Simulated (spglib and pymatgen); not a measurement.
Space group I4/mmm (No. 139); a = 4.0681 Å, b = 4.0681 Å, c = 9.9257 Å, α = 90.00°, β = 90.00°, γ = 90.00°

```json
[
 {"atom": "Y", "site": "2a", "symmetry": "4/mmm", "x": "0.0000", "y": "0.0000", "z": "0.0000"},
 {"atom": "Si", "site": "4e", "symmetry": "4mm", "x": "0.0000", "y": "0.0000", "z": "0.3780"},
 {"atom": "Ir", "site": "4d", "symmetry": "-4m2", "x": "0.0000", "y": "0.5000", "z": "0.2500"}
]
```

**Question.** Do the factor-group analysis of the Γ-point phonons.

**Answer.** Point group 4/mmm, 5 atoms in the primitive cell, 15 modes. Γ = A1g + B1g + 2Eg + 3A2u + 3Eu. Acoustic: A2u + Eu. IR active: 2A2u + 2Eu. Raman active: A1g + B1g + 2Eg. Silent: none. (Labels as in phonopy's character tables, standard setting.)

**Question.** State what symmetry allows for the dielectric, piezoelectric and elastic tensors.

**Answer.** 
| Item | Value |
|---|---|
| Point group | 4/mmm |
| Centre of inversion | yes |
| Chiral (Sohncke) group | no |
| Spontaneous polarisation | forbidden |
| Dielectric tensor | 2 independent; non-zero ε11, ε22, ε33 |
| Piezoelectric tensor | all zero |
| Elastic tensor | 6 independent; non-zero C11, C12, C13, C22, C23, C33, C44, C55, C66 |

(Cartesian frame: a along x, b in the xy plane; Voigt indices.)

Structure: Materials Project mp-4653, relaxed with DFT. Analysis: spglib and pymatgen, 0.01 Å.
